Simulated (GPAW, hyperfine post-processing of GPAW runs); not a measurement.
# Reading the 7Li spectrum of LiMnF3

Calculated values: DFT, revPBE+U, plane-wave PAW, GPAW setups, collinear spin, scalar-relativistic (GPAW), contact and point-dipole shifts scaled to 330 K with Θ = 0 K (a pure Curie law); spin-only moments, above the ordering temperature.

```cif
data_structure
_symmetry_space_group_name_H-M 'P 1'
_symmetry_Int_Tables_number 1
_cell_length_a 5.2025
_cell_length_b 5.2025
_cell_length_c 4.8611
_cell_angle_alpha 90.000
_cell_angle_beta 90.000
_cell_angle_gamma 120.000
_cell_volume 113.94
loop_
_atom_site_label
_atom_site_type_symbol
_atom_site_fract_x
_atom_site_fract_y
_atom_site_fract_z
_atom_site_occupancy
Mn1 Mn 0.33333 0.66667 0.75000 1
Mn2 Mn 0.66667 0.33333 0.25000 1
F3 F 0.00000 0.31110 0.50000 1
F4 F 0.68890 0.68890 0.50000 1
F5 F 0.68890 0.00000 0.00000 1
F6 F 0.31110 0.00000 0.50000 1
F7 F 0.31110 0.31110 0.00000 1
F8 F 0.00000 0.68890 0.00000 1
Li9 Li 0.00000 0.00000 0.25000 1
Li10 Li 0.00000 0.00000 0.75000 1
```

7Li MAS at 9.4 T (155.6 MHz), 40 kHz, 330 K; contact and dipolar shift alone, no orbital or quadrupolar part; lines under 1.5 % of the strongest are left out. NMR lines, with heights relative to the strongest:

```
position (ppm)  intensity
       -1818.8        2.1
       -1561.6        6.2
       -1304.5         15
       -1047.4         26
        -790.2         38
        -533.1         19
        -275.9         39
         -18.8         31
         238.4         24
         495.5         57
         752.7        100
        1009.8         79
        1267.0         21
        1524.1        4.3
```

Q: Find the isotropic shifts among the lines and assign them to the Li sites.

Sidebands are spaced by 257 ppm (the spinning rate over the resonance of 155.6 MHz). An isotropic line need not be the tallest: it is the area-weighted centre of its own family of sidebands, and the one that stays put when the rate is changed. Isotropic shifts: 238 ppm for atom 9 and the 1 atom equivalent to it (9 Mn through links of 91° (6) and 134° (6)), reduced anisotropy -1756 ppm.

Wall times in the study that this comes from, which may hold more runs than are used here (GPAW, SCF, LiMnF3, 10 atoms, k-mesh 4×4×4), all on 4 MPI ranks of Arm Neoverse V1, shared host:

| level | cutoff | runs | wall time |
| --- | --- | --- | --- |
| revPBE+U, spin-polarised | 500 eV | 4 | 43 to 51 s each |
| revPBE, spin-polarised | 500 eV | 1 | 47 s |
| LDA+U, spin-polarised | 500 eV | 1 | 45 s |
| revPBE+U, spin-polarised | 650 eV | 1 | 52 s |

[Logs are printed without paths, hosts, clocks, repeated set-up lines and the standing remarks that a program may print on its own settings, such as how far it seeks lower states.]

[Hosts, paths, dates, database ids (printed as entryN), source tags and the programs' standing remarks are cut or masked in the printed files.]
